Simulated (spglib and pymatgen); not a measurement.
Nd2BiN in P4/nmm

Space group P4/nmm, origin choice 1 (No. 129); a = b = 4.7252 Å, c = 9.4130 Å, α = β = γ = 90.00°

| atom | site | symmetry | x | y | z |
|---|---|---|---|---|---|
| Nd | 2a | -4m2 | 0.0000 | 0.0000 | 0.0000 |
| Nd | 2c | 4mm | 0.5000 | 0.0000 | 0.3242 |
| Bi | 2c | 4mm | 0.0000 | 0.5000 | 0.3061 |
| N | 2c | 4mm | 0.5000 | 0.0000 | 0.0824 |

Q: How many optical modes are there at Γ, of which symmetry, and which show in IR and Raman spectra?

A: Point group 4/mmm, 8 atoms in the primitive cell, 24 modes. Γ = 3A1g + B1g + 4Eg + 4A2u + 4Eu. Acoustic: A2u + Eu. IR active: 3A2u + 3Eu. Raman active: 3A1g + B1g + 4Eg. Silent: none. (Labels as in phonopy's character tables, standard setting.)

Coordinates from mp-1078445 of the Materials Project (computed, not measured). (spglib and pymatgen; tolerance 0.01 Å.)
